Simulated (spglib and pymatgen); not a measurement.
Input:

```yaml
crystal:
  lattice:
    - [0.00000, 4.28573, 4.28573]
    - [4.28573, 0.00000, 4.28573]
    - [4.28573, 4.28573, 0.00000]
  atoms:
    - { symbol: Ba, position: [0.25000, 0.25000, 0.25000] }
    - { symbol: Ba, position: [0.75000, 0.75000, 0.75000] }
    - { symbol: Sm, position: [0.50000, 0.50000, 0.50000] }
    - { symbol: Re, position: [0.00000, 0.00000, 0.00000] }
    - { symbol: O, position: [0.76820, 0.23180, 0.76820] }
    - { symbol: O, position: [0.23180, 0.76820, 0.23180] }
    - { symbol: O, position: [0.76820, 0.23180, 0.23180] }
    - { symbol: O, position: [0.23180, 0.76820, 0.76820] }
    - { symbol: O, position: [0.76820, 0.76820, 0.23180] }
    - { symbol: O, position: [0.23180, 0.23180, 0.76820] }
```

**Question.** Determine the space group and list the independent atoms.

**Answer.** Cubic, point group m-3m, Pearson symbol cF40; the primitive cell holds 10 atoms. Sites, in one of the equivalent choices of origin:

Space group Fm-3m (No. 225); a = b = c = 8.5715 Å, α = β = γ = 90.00°

```
atom  site  symmetry       x       y       z
----  ----  --------  ------  ------  ------
Ba      8c      -43m  0.2500  0.2500  0.2500
Sm      4b      m-3m  0.5000  0.5000  0.5000
Re      4a      m-3m  0.0000  0.0000  0.0000
O      24e      4m.m  0.0000  0.0000  0.2318
```

The structure is the DFT-relaxed one (GGA, GGA+U or r2SCAN) of Materials Project entry mp-13929. By spglib and pymatgen, symprec 0.01 Å.
